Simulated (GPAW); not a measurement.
# rock-salt (TiN)₁₋ₓ(TaN)ₓ at x = 0.875: the N K absorption edge, part 3 of 3

Aim: the N K edge in rock-salt (TiN)₁₋ₓ(TaN)ₓ at x = 0.875, one member of a composition series.

GPAW 26.7.0; X-ray absorption from dipole matrix elements to empty bands, plane-wave PAW PBE.

So far. Step 5 (Spectrum with XCH, N atom 2): Main maxima below 24 eV (height): 1.7 eV (1.97), 6.4 eV (1.55), 8.5 eV (1.21) and 10.9 eV (1.20). A K edge sees empty p states; the first features are N p mixed into the empty d states of the Ta and Ti neighbours, and the broad ones above probably into the cations' higher empty bands. Step 5 (Spectrum with XCH, N atom 2): The total-energy difference is 406.17 eV.

## (7) Spectrum with XCH, Ti atom 5

The holes are 6.1 Å apart. The excited electron is kept in the cell, where it fills the lowest empty states and screens the hole. After the field has converged, empty bands are computed with the density fixed and the dipole matrix elements are summed.

The absorber has 3 N at 2.13 Å, 1 N at 2.14 Å and 2 N at 2.15 Å (octahedral).

The input, xas.py:

```python
import numpy as np
from ase import Atoms
from ase.parallel import parprint, paropen
from gpaw import GPAW, PW, FermiDirac, Mixer, MixerDif, setup_paths
from gpaw.test import gen
setup_paths.insert(0, '.')
gen('Ti', name='fch1s', xcname='PBE', corehole=(1, 0, 1), write_xml=True)
from gpaw.mpi import world
world.barrier()

atoms = Atoms('TaNTaNTiNTaNTaNTaNTaNTaN',
    cell=[[0, 4.3275, 4.3275],
     [4.3275, 0, 4.3275],
     [4.3275, 4.3275, 0]],
    scaled_positions=[[0.0128844, 0.9761947, 0.0088864],
     [0.7577858, 0.2560849, 0.2263715],
     [0.9736786, 0.0098384, 0.5099457],
     [0.7603417, 0.2612751, 0.7595713],
     [0.0038421, 0.5056093, 0.0066934],
     [0.7336771, 0.7522921, 0.2517741],
     [0.0122024, 0.5111015, 0.4754868],
     [0.7579781, 0.7262084, 0.757521],
     [0.5104117, 0.0100966, 0.973884],
     [0.2505888, 0.2334223, 0.2509125],
     [0.5012484, 0.0046798, 0.5064854],
     [0.2254046, 0.2599081, 0.7591598],
     [0.4757965, 0.5112588, 0.010925],
     [0.2617372, 0.7622454, 0.2609933],
     [0.5104095, 0.4739112, 0.5087891],
     [0.2508768, 0.7493025, 0.7330935]],
    pbc=True)
atoms.calc = calc = GPAW(legacy_gpaw=True, mode=PW(500, force_complex_dtype=True), xc='PBE', setups={4: 'fch1s'},
    kpts={'size': (5, 5, 5), 'gamma': True}, occupations=FermiDirac(0.1),
    charge=-1, mixer=Mixer(0.1, 5, 50), maxiter=150,
    convergence={'density': 0.0001, 'eigenstates': 1e-6}, txt='scf.txt')
energy = atoms.get_potential_energy() + calc.get_reference_energy()
ef = calc.get_fermi_level()
out = dict(energy=energy, fermi=ef, forces=atoms.get_forces().tolist())
parprint(f'all-electron energy {energy:.4f} eV, Fermi level {ef:.4f} eV')
ev = np.array([[calc.get_eigenvalues(k, s) for k in range(len(calc.get_ibz_k_points()))] for s in range(calc.get_number_of_spins())])
out['homo'], out['lumo'], out['counts'] = ev[ev < ef].max(), ev[ev > ef].min(), sorted(set((ev < ef).sum((0, 2)).tolist()))
out['filled'] = (ev[:, 0] < ef).sum(1).tolist()

from ase.units import Ha
from gpaw.xas import dipole_matrix_elements
nb = int(calc.get_number_of_electrons() / 2) + 125
top, nb = nb, nb + 8 + nb // 12
nscf = calc.fixed_density(kpts={'size': (6, 6, 6), 'gamma': True}, nbands=nb,
    convergence={'bands': top, 'eigenstates': 5e-3}, maxiter=60, txt='nscf.txt')
cell = atoms.cell.array
ops = [cell.T @ U.T @ np.linalg.inv(cell.T) for U in nscf.wfs.kd.symmetry.op_scc]
E = np.arange(-6, 30, 0.1)
fwhm = np.interp(E, [4, 25], [0.94, 3.5])
Y, X, zero, highest = 0, 0, 1e9, 1e9
for spin in range(nscf.get_number_of_spins()):
    wfs = nscf.wfs
    mine = wfs.bd.get_slice()  # this rank's bands
    A = dipole_matrix_elements(wfs.setups[4])
    eps = np.zeros((wfs.kd.nibzkpts, nb))
    d = np.zeros((3, A.shape[1], wfs.kd.nibzkpts, nb), complex)
    for kpt in wfs.kpt_u:
        if kpt.s == spin and 4 in kpt.P_ani:
            eps[kpt.k, mine] = kpt.eps_n * Ha
            d[:, :, kpt.k, mine] = (kpt.weight * wfs.nspins / 2) ** 0.5 * np.inner(A, kpt.P_ani[4])
    world.sum(eps)
    world.sum(d)
    T = np.einsum('amkn,bmkn->abkn', d, d.conj()).real
    T = sum(np.einsum('ai,ijkn,bj->abkn', R, T, R) for R in ops) / len(ops)
    empty = eps > ef
    zero, highest = min(zero, eps[empty].min()), min(highest, eps[:, top - 1].min())
    lines = [(eps, T, empty)] if spin == 0 else lines + [(eps, T, empty)]
for eps, T, empty in lines:
    f = np.einsum('aakn->akn', T).reshape(3, -1)
    x = eps.ravel() - zero
    w = np.interp(x, E, fwhm) / 2.35482
    g = np.exp(-0.5 * ((E[:, None] - x) / w) ** 2) / (w * (2 * np.pi) ** 0.5)
    Y = Y + (f * empty.ravel()) @ g.T
    X = X + (f * ~empty.ravel()) @ g.T
out.update(E=E.round(2).tolist(), xas=Y.tolist(), xes=X.tolist(), zero=zero, valid=highest - zero, nk=len(eps), nb=nb)
for i in range(0, len(E), 10):
    parprint(f'{E[i]:7.2f}', *(f'{v:10.3e}' for v in Y[:, i]))
import json
with paropen('out.json', 'w') as f:
    json.dump(out, f)
```

Run with:

```bash
$ OMP_NUM_THREADS=1 mpirun -n 4 gpaw python xas.py
```

Numbers of over 12 decimals in the logs are rounded to 6 here.

The log of the run:

```text
Input parameters:
  charge: -1
  convergence: {density: 0.0001,
                eigenstates: 1e-06}
  kpts: {gamma: True,
         size: (5, 5, 5)}
  maxiter: 150
  mixer: {backend: pulay,
          beta: 0.1,
          method: separate,
          nmaxold: 5,
          weight: 50}
  mode: {ecut: 500.0,
         force_complex_dtype: True,
         name: pw}
  occupations: {fixmagmom: False,
[...]
*d    :     0.343888
--------------------------------

Diagonalizing with gridspacing h=0.050

state   all-electron     PAW
-------------------------------
3s:      -2.998602    -2.998884
3p:      -2.109826    -2.110472
3d:      -0.656112    -0.656704
*f:                   -0.028297
-------------------------------
all-electron energy -2999454.9166 eV, Fermi level 15.4415 eV
[...]
28.00  3.961e-07  3.935e-07  3.917e-07
  29.00  4.035e-07  3.986e-07  3.967e-07
[key lines of the parts left out:]
Converged after 22 iterations.
Dipole moment: (-0.271456, -0.480882, -0.598998) |e|*Ang
Free energy:   -165.731029
Fermi level: 15.44153
```

Run time: 8.5 min. Hardware: 4 MPI ranks of Intel Xeon Platinum 8488C (Sapphire Rapids), shared host; peak memory 1.1 GiB.

The Ti K spectrum, Ti atom 5, excited-electron core hole (neutral cell) (energy from the lowest empty level; intensity scaled to a mean of 1 over the first 20 eV):

```tsv
E (eV)	intensity
-2.0	0.00
-1.4	0.00
-0.8	0.00
-0.2	0.01
0.4	0.04
1.0	0.07
1.6	0.11
2.2	0.13
2.8	0.12
3.4	0.15
4.0	0.41
4.6	0.73
5.2	0.78
5.8	0.60
6.4	0.40
7.0	0.36
7.6	0.42
8.2	0.52
8.8	0.63
9.4	0.73
10.0	0.85
10.6	0.95
11.2	1.03
11.8	1.16
12.4	1.45
13.0	1.89
13.6	2.29
14.2	2.51
14.8	2.56
15.4	2.50
16.0	2.30
16.6	1.94
17.2	1.49
17.8	1.13
18.4	0.94
19.0	0.91
19.6	0.95
20.2	1.00
20.8	1.01
21.4	1.01
22.0	1.01
22.6	1.03
23.2	1.08
23.8	1.12
24.4	1.14
25.0	1.12
25.6	1.07
26.2	0.99
26.8	0.93
27.4	0.88
28.0	0.86
28.6	0.86
29.2	0.88
29.8	0.91
```

Main maxima below 29 eV (height): 5.0 eV (0.79), 14.8 eV (2.56) and 24.4 eV (1.14). A K edge sees empty p states. The first eV above the zero hold little dipole weight, as the lowest empty bands are of d character; the main edge, of 4p character, rises through 0.6 near 9 eV above the zero.

The total-energy difference is 4984.03 eV. One term is added: -22.82 eV, since the hole is spin-paired here and a spin-polarised one costs that much less in the free atom (computed apart). The photon energy is then 4961.21 eV. The tabulated edge of the element is 4966 eV. The functional leaves an error of a few eV in such absolute values.

## (8) Outcome

| Property | Result |
| --- | --- |
| absorber and edge | N K, atom 2 of the ground-state input (counted from 1) |
| surroundings | 1 Ti at 2.15 Å, 2 Ta at 2.16 Å, 2 Ta at 2.17 Å and 1 Ta at 2.20 Å (distorted octahedral) |
| highest intensity below 16 eV | 1.7 eV above the zero, height 1.97 |
| photon energy of the zero, with the added terms | 398.3 eV (raw 406.2 eV; uncertain by a few eV) |

What this shows: The N K edge of atom 2, with 1 Ti at 2.15 Å, 2 Ta at 2.16 Å, 2 Ta at 2.17 Å and 1 Ta at 2.20 Å (distorted octahedral), has its highest intensity of the first 16 eV at 1.7 eV above the zero, near 400 eV in photon energy (uncertain by a few eV), 2.0 times the mean level of the first 20 eV (Gaussian full width 0.9 eV up to 4 eV, rising linearly to 3.5 eV at 25 eV). At the N K edge of atom 2 polarisation matters most near 1.6 eV, where the curves differ by 1.4 on this scale. The holes are only 6.1 Å apart, so the shape is probably not converged with cell size; no larger cell was run here.

[Banner, clock and machine lines of the logs are left out without a mark of their own.]

[Logs are printed without paths, hosts, clocks, repeated set-up lines and the standing remarks that a program may print on its own settings, such as how far it seeks lower states.]

[Hosts, paths, dates, database ids (printed as entryN), source tags and the programs' standing remarks are cut or masked in the printed files.]

[Lists of maxima count a maximum above −3 eV only where it reaches 4 % of the highest in the window and stands out from its surroundings by 2 % of it (1.5 % where it reaches 55 %); shoulders and weaker maxima are passed over, and of the rest the first, up to two pre-edge ones and the few strongest are named.]
